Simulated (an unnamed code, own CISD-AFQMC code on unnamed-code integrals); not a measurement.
H2NS, SMILES `N[S+]` (excited triplet) (charge 1, multiplicity 3). This triplet is an excited state, 0.64 eV above the relaxed singlet at the level composite: frozen-core CCSD(T) with HF/cc-pVQZ and the correlation energy extrapolated as X^-3 from cc-pVTZ and cc-pVQZ, plus phaseless AFQMC minus CCSD(T) in cc-pVTZ // B3LYP-D3(BJ)/def2-TZVP (unnamed code).

Z-matrix (Å, degrees):
```
N
H 1 1.0210
H 1 1.0210 2 117.32
S 1 1.6010 2 121.34 3 180.00
```
Charge +1, spin multiplicity 3.

Frozen-core energies in cc-pVDZ from the unnamed code at a geometry from B3LYP-D3(BJ)/def2-TZVP; the HF reference has <S^2> = 2.03 and the T1 diagnostic is 0.014.

```
level  energy (Ha)
-----  -----------
HF      -452.82047
MP2     -453.08349
CCSD    -453.10983
```

**Question.** Estimate the energies of CCSD(T), CCSDT, phaseless AFQMC, CISD trial (own CISD-AFQMC code on the unnamed code integrals; ±0.34 mHa) and CCSDT(Q), and give each level's difference from CCSDT(Q).

**Answer.** 
```csv
level,energy (Ha),difference from CCSDT(Q) (mHa)
MP2,-453.08349,35.76
CCSD,-453.10983,9.41
CCSD(T),-453.11783,1.42
CCSDT,-453.11849,0.75
"phaseless AFQMC, CISD trial (own CISD-AFQMC code on the unnamed code integrals; ±0.34 mHa)",-453.11867,0.58
CCSDT(Q),-453.11924,0.00
```
